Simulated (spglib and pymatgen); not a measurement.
A powder of Cs$_{2}$AgAuCl$_{6}$ is cubic.

Simulated powder pattern, Mo Kα, λ = 0.71073 Å (kinematic, ideal powder, no thermal factors, no anomalous dispersion; the 18 strongest lines at most, above 1 %, up to 2θ = 45°):

```csv
2θ (°),I/Imax (%)
6.76,6.0
7.81,7.1
11.05,100
13.54,4.8
15.65,53
17.51,3.9
19.20,51
22.20,40
24.86,25
27.28,14
29.51,30
31.60,6.8
33.57,15
35.45,19
37.24,7.2
38.96,14
40.62,16
43.78,8.3
```

Q: Assign Miller indices and find the cell.

A: Centring F, a = b = c = 10.441 Å, α = β = γ = 90.00°. Lines: 6.76° (111), 7.81° (200), 11.05° (220), 13.54° (222), 15.65° (400), 17.51° (420), 19.20° (422), 22.20° (440), 24.86° (620), 27.28° (444), 29.51° (642), 31.60° (800), 33.57° (822)+(660), 35.45° (840), 37.24° (664), 38.96° (844), 40.62° (862)+(10 2 0), 43.78° (10 4 2). The structure behind the pattern has space group Fm-3m (No. 225); the lines alone need not fix it.

Structure: Materials Project mp-568448, relaxed with DFT. Worked out with spglib and pymatgen to 0.01 Å.
